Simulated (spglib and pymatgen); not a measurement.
A powder of Li(TiSe₂)₃ is trigonal.

Simulated powder pattern, Cu Kα1, λ = 1.54056 Å (kinematic, ideal powder, no thermal factors, no anomalous dispersion; the 18 strongest lines at most, above 1 %, up to 2θ = 90°):

```csv
2θ (°),I/Imax (%)
3.97,28
7.95,19
11.94,78
24.01,8.1
31.12,100
32.93,7.2
35.15,18
37.70,44
43.62,19
46.92,12
50.71,33
52.29,9.7
54.06,21
60.70,14
64.88,8.4
80.67,15
82.95,12
86.69,7.5
```

Task: What lattice and cell parameters give these lines?

Result: Centring P, a = b = 3.5978 Å, c = 22.2187 Å, α = β = 90.00°, γ = 120.00°. Lines: 3.97° (0001), 7.95° (0002), 11.94° (0003), 24.01° (0006), 31.12° (0 1 -1 3)+(1 0 -1 3), 32.93° (0 1 -1 4)+(1 0 -1 4), 35.15° (0 1 -1 5)+(1 0 -1 5), 37.70° (0 1 -1 6)+(1 0 -1 6), 43.62° (1 0 -1 8)+(0 1 -1 8), 46.92° (1 0 -1 9)+(0 1 -1 9), 50.71° (1 1 -2 0), 52.29° (1 1 -2 3), 54.06° (1 0 -1 11)+(0 1 -1 11), 60.70° (2 0 -2 3)+(0 2 -2 3), 64.88° (2 0 -2 6)+(0 2 -2 6), 80.67° (1 1 -2 14), 82.95° (1 2 -3 3)+(2 1 -3 3), 86.69° (1 2 -3 6)+(2 1 -3 6). The structure behind the pattern has space group P-3m1 (No. 164); the lines alone need not fix it.

Structure: Materials Project mp-8132, relaxed with DFT. Analysis: spglib and pymatgen, 0.01 Å.
